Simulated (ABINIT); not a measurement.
## ABINIT run on Li2Se (Fm-3m, 3 atoms in the cell): self-consistent single point

Level of theory: PBE, norm-conserving pseudopotentials (PseudoDojo nc-sr-05 PBE standard) (plane waves; ABINIT 10.0.3).

Input:

```
# Li2Se, PseudoDojo nc-sr-05 PBE standard
pp_dirpath "./"
pseudos "Li.upf, Se.upf"
acell 3*1.0 Angstrom
rprim
         0.0000000000    2.9760450000    2.9760450000
         2.9760450000    0.0000000000    2.9760450000
         2.9760450000    2.9760450000    0.0000000000
natom 3
ntypat 2
znucl 3 34
typat 1 1 2
xcart
         4.4640675000    4.4640675000    4.4640675000
         1.4880225000    1.4880225000    1.4880225000
         0.0000000000    0.0000000000    0.0000000000
      Angstrom
ecut 86 Ry
ixc 11
occopt 3
tsmear 0.00036749
nband 16
kptopt 1
ngkpt 7 7 7
nshiftk 1
shiftk 0 0 0
nstep 100
tolvrs 1.0e-10
prtwf 0
prtden 0
enunit 2
```

The program printed (abridged):

```
 Symmetries : space group Fm -3 m (#225); Bravais cF (face-center cubic)

 -outvars: echo values of preprocessed input variables --------
            acell      1.8897261329E+00  1.8897261329E+00  1.8897261329E+00 Bohr
             ecut      4.30000000E+01 Hartree
           enunit           2
              ixc          11
         kptrlatt        7    0    0      0    7    0      0    0    7
          kptrlen      5.56738687E+01
            natom           3
            nband          16
            ngfft          48      48      48
             nkpt          20
            nstep         100
             nsym          48
           ntypat           2
           occopt           3
            rprim      0.0000000000E+00  2.9760450000E+00  2.9760450000E+00
                       2.9760450000E+00  0.0000000000E+00  2.9760450000E+00
                       2.9760450000E+00  2.9760450000E+00  0.0000000000E+00
          spgroup         225
           tolvrs      1.00000000E-10
           tsmear      3.67490000E-04 Hartree
            typat      1  1  2
             xred      7.5000000000E-01  7.5000000000E-01  7.5000000000E-01
                       2.5000000000E-01  2.5000000000E-01  2.5000000000E-01
                       0.0000000000E+00  0.0000000000E+00  0.0000000000E+00
            znucl        3.00000   34.00000

== DATASET  1 ==================================================================

 Exchange-correlation functional for the present dataset will be:
  GGA: Perdew-Burke-Ernzerhof functional - ixc=11
 Citation for XC functional:
  J.P.Perdew, K.Burke, M.Ernzerhof, PRL 77, 3865 (1996)

 Real(R)+Recip(G) space primitive vectors, cartesian coordinates (Bohr,Bohr^-1):
 R(1)=  0.0000000  5.6239100  5.6239100  G(1)= -0.0889061  0.0889061  0.0889061
 R(2)=  5.6239100  0.0000000  5.6239100  G(2)=  0.0889061 -0.0889061  0.0889061
 R(3)=  5.6239100  5.6239100  0.0000000  G(3)=  0.0889061  0.0889061 -0.0889061
 Unit cell volume ucvol=  3.5575014E+02 bohr^3
 Angles (23,13,12)=  6.00000000E+01  6.00000000E+01  6.00000000E+01 degrees

 getcut: wavevector=  0.0000  0.0000  0.0000  ngfft=  48  48  48
         ecut(hartree)=     43.000   => boxcut(ratio)=   2.04451

12 -101130 1 -1 1944                          pspcod,pspxc,lmax,lloc,mmax
     nproj     2     2     0

12 -101130 2 -1 1214                          pspcod,pspxc,lmax,lloc,mmax
     nproj     2     2     2

   7.70445187E+02                                ecore*ucvol(ha*bohr**3)

_setup2: Arith. and geom. avg. npw (full set) are    4791.700    4791.682

--- !BeginCycle
solver: {iscf: 7, nstep: 100, nline: 4, wfoptalg: 0, }
tolerances: {tolvrs: 1.00E-10, }
...

     iter   Etot(hartree)      deltaE(h)  residm     vres2
 ETOT  1  -134.74223889431    -1.347E+02 2.596E+00 2.443E+01
 ETOT  2  -135.77238881690    -1.030E+00 2.511E-02 1.087E+02
 ETOT  3  -135.78079931712    -8.411E-03 2.202E-03 3.332E+01
 ETOT  4  -135.78455377441    -3.754E-03 3.789E-04 6.025E-02
 ETOT  5  -135.78455642349    -2.649E-06 6.331E-04 1.097E-02
 ETOT  6  -135.78455660696    -1.835E-07 1.550E-04 1.742E-03
 ETOT  7  -135.78455674568    -1.387E-07 2.649E-04 4.965E-05
 ETOT  8  -135.78455674804    -2.359E-09 1.017E-04 1.695E-05
 ETOT  9  -135.78455674982    -1.776E-09 1.019E-04 3.263E-08
 ETOT 10  -135.78455674981     4.121E-12 6.349E-05 3.650E-11

 At SCF step   10       vres2   =  3.65E-11 < tolvrs=  1.00E-10 =>converged.

 Cartesian components of stress tensor (hartree/bohr^3)
  sigma(1 1)= -3.31845182E-05  sigma(3 2)=  0.00000000E+00
  sigma(2 2)= -3.31845182E-05  sigma(3 1)=  0.00000000E+00
  sigma(3 3)= -3.31845182E-05  sigma(2 1)=  0.00000000E+00

 ----iterations are completed or convergence reached----

 reduced coordinates (array xred) for    3 atoms
       0.750000000000      0.750000000000      0.750000000000
       0.250000000000      0.250000000000      0.250000000000
       0.000000000000      0.000000000000      0.000000000000
 cartesian forces (eV/Angstrom) at end:
    1     -0.00000000000000     0.00000000000000    -0.00000000000000
    2      0.00000000000000    -0.00000000000000    -0.00000000000000
    3     -0.00000000000000    -0.00000000000000     0.00000000000000
 frms,max,avg= 8.4411203E-29 1.6669877E-28   0.000E+00  0.000E+00  0.000E+00 e/A
 length scales=  1.889726132886  1.889726132886  1.889726132886 bohr
              =  1.000000000000  1.000000000000  1.000000000000 angstroms
 Fermi (or HOMO) energy (hartree) =   0.06231   Average Vxc (hartree)=  -0.31732
 Eigenvalues (hartree) for nkpt=  20  k points:
 kpt#   1, nband= 16, wtk=  0.00292, kpt=  0.0000  0.0000  0.0000 (reduced coord)
  -1.63643   -1.63643   -1.63643   -1.63621   -1.63621   -1.59824   -1.59727   -0.37926
   0.04205    0.04205    0.04205    0.17033    0.24947    0.24947    0.24947    0.43499
      occupation numbers for kpt#   1
   2.00000    2.00000    2.00000    2.00000    2.00000    2.00000    2.00000    2.00000
   2.00000    2.00000    2.00000    0.00000    0.00000    0.00000    0.00000    0.00000
 prteigrs : prtvol=0 or 1, do not print more k-points.

 Fermi (or HOMO) energy (eV) =   1.69567   Average Vxc (eV)=  -8.63470
 Eigenvalues (   eV  ) for nkpt=  20  k points:
 kpt#   1, nband= 16, wtk=  0.00292, kpt=  0.0000  0.0000  0.0000 (reduced coord)
 -44.52962  -44.52962  -44.52962  -44.52344  -44.52344  -43.49039  -43.46383  -10.32017
   1.14437    1.14437    1.14437    4.63484    6.78855    6.78855    6.78855   11.83671
 prteigrs : prtvol=0 or 1, do not print more k-points.

--- !EnergyTerms
comment             : Components of total free energy in Hartree
kinetic             :  8.88432584498055E+01
hartree             :  4.46143625376112E+01
xc                  : -2.76545955247541E+01
Ewald energy        : -6.35607212844405E+01
psp_core            :  2.16569185247970E+00
local_psp           : -1.17895874336477E+02
non_local_psp       : -6.22966784440381E+01
internal            : -1.35784556749813E+02
'-kT*entropy'       :  3.44954999530466E-16
total_energy        : -1.35784556749813E+02
total_energy_eV     : -3.69488569597911E+03
band_energy         : -2.35527354867887E+01
...

-Cartesian components of stress tensor (GPa)         [Pressure=  9.7632E-01 GPa]
- sigma(1 1)= -9.76322070E-01  sigma(3 2)=  0.00000000E+00
- sigma(2 2)= -9.76322070E-01  sigma(3 1)=  0.00000000E+00
- sigma(3 3)= -9.76322070E-01  sigma(2 1)=  0.00000000E+00

 Calculation completed.
```

The run converged in 10 iterations.

The starting cell comes from a database of computed structures (which also holds hypothetical and non-ambient phases and stackings), without a prior relaxation at this level.
